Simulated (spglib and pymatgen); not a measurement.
Space group Pnma (No. 62); a = 6.9185 Å, b = 4.0115 Å, c = 8.0841 Å, α = β = γ = 90.00°

```tsv
atom	site	symmetry	x	y	z
Tb	4c	.m.	0.0386	0.2500	0.3156
Zn	4c	.m.	0.1361	0.2500	0.9373
Rh	4c	.m.	0.2437	0.7500	0.1236
```

Expand the sites to the full conventional cell.

12 atoms, in fractional coordinates:

```
atom       x       y       z
----  ------  ------  ------
Tb    0.0386  0.2500  0.3156
Tb    0.4614  0.7500  0.8156
Tb    0.5386  0.2500  0.1844
Tb    0.9614  0.7500  0.6844
Zn    0.1361  0.2500  0.9373
Zn    0.3639  0.7500  0.4373
Zn    0.6361  0.2500  0.5627
Zn    0.8639  0.7500  0.0627
Rh    0.2437  0.7500  0.1236
Rh    0.2563  0.2500  0.6236
Rh    0.7437  0.7500  0.3764
Rh    0.7563  0.2500  0.8764
```

Structure: Materials Project mp-13378, relaxed with DFT. Analysis: spglib and pymatgen, 0.01 Å.
